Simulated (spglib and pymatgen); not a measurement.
**Ta9(CoS3)2 in P-62m**

```cif
data_Co2S6Ta9
_chemical_formula_sum 'Ta9 Co2 S6'
_space_group_name_H-M_alt 'P-62m'
_space_group_IT_number 189
_space_group_name_Hall 'P -6 -2'
_cell_length_a 10.15986
_cell_length_b 10.15986
_cell_length_c 3.33180
_cell_angle_alpha 90.000
_cell_angle_beta 90.000
_cell_angle_gamma 120.000
loop_
_atom_site_label
_atom_site_type_symbol
_atom_site_symmetry_multiplicity
_atom_site_Wyckoff_symbol
_atom_site_fract_x
_atom_site_fract_y
_atom_site_fract_z
_atom_site_occupancy
Ta1 Ta 3 f 0.00000 0.54306 0.00000 1
Ta2 Ta 6 k 0.20200 0.46533 0.50000 1
Co1 Co 2 c 0.33333 0.66667 0.00000 1
S1 S 3 g 0.27388 0.27388 0.50000 1
S2 S 3 f 0.00000 0.29497 0.00000 1
```

### Question
How many optical modes are there at Γ, of which symmetry, and which show in IR and Raman spectra?

### Answer
Point group -6m2, 17 atoms in the primitive cell, 51 modes. Γ = 5A1' + 5A2' + 12E' + 2A1'' + 5A2'' + 5E''. Acoustic: E' + A2''. IR active: 11E' + 4A2''. Raman active: 5A1' + 11E' + 5E''. Silent: 5A2' + 2A1''. (Labels as in phonopy's character tables, standard setting.)

### Question
Can this crystal be polar, piezoelectric or chiral, and how many independent tensor components has it?

### Answer
| Quantity | Value |
|---|---|
| Point group | -6m2 |
| Centre of inversion | no |
| Chiral (Sohncke) group | no |
| Spontaneous polarisation | forbidden |
| Dielectric tensor | 2 independent; non-zero ε11, ε22, ε33 |
| Piezoelectric tensor | 1 independent; non-zero d11, d12, d26 |
| Elastic tensor | 5 independent; non-zero C11, C12, C13, C22, C23, C33, C44, C55, C66 |

(Cartesian frame: a along x, b in the xy plane; Voigt indices.)

Coordinates from mp-1189705 of the Materials Project (computed, not measured). Analysis: spglib and pymatgen, 0.01 Å.
